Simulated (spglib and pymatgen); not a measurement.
**ScCrC$_{2}$ in P6₃/mmc**

```cif
data_C4Cr2Sc2
_chemical_formula_sum 'Sc2 Cr2 C4'
_space_group_name_H-M_alt 'P63/mmc'
_space_group_IT_number 194
_space_group_name_Hall '-P 6c 2c'
_cell_length_a 3.24638
_cell_length_b 3.24638
_cell_length_c 9.01090
_cell_angle_alpha 90.000
_cell_angle_beta 90.000
_cell_angle_gamma 120.000
loop_
_atom_site_label
_atom_site_type_symbol
_atom_site_symmetry_multiplicity
_atom_site_Wyckoff_symbol
_atom_site_fract_x
_atom_site_fract_y
_atom_site_fract_z
_atom_site_occupancy
Sc1 Sc 2 a 0.00000 0.00000 0.00000 1
Cr1 Cr 2 c 0.33333 0.66667 0.25000 1
C1 C 4 f 0.66667 0.33333 0.16574 1
```

### Question
Describe the stacking of atomic layers parallel to (110) and the surface mesh of an ideal cut.

### Answer
Surface mesh 5.623 Å × 9.011 Å, angle 90.0°, area 50.67 Å². The stacking repeats (up to a lateral shift) every 1.623 Å. Layers (atoms within 0.1 Å grouped), per mesh:

```json
[
 {"layer": "1", "height (Å)": "0.00", "atoms": "C4 Cr2 Sc2", "gap to next (Å)": "1.62"}
]
```

Structure: Materials Project mp-4992, relaxed with DFT. Worked out with spglib and pymatgen to 0.01 Å.
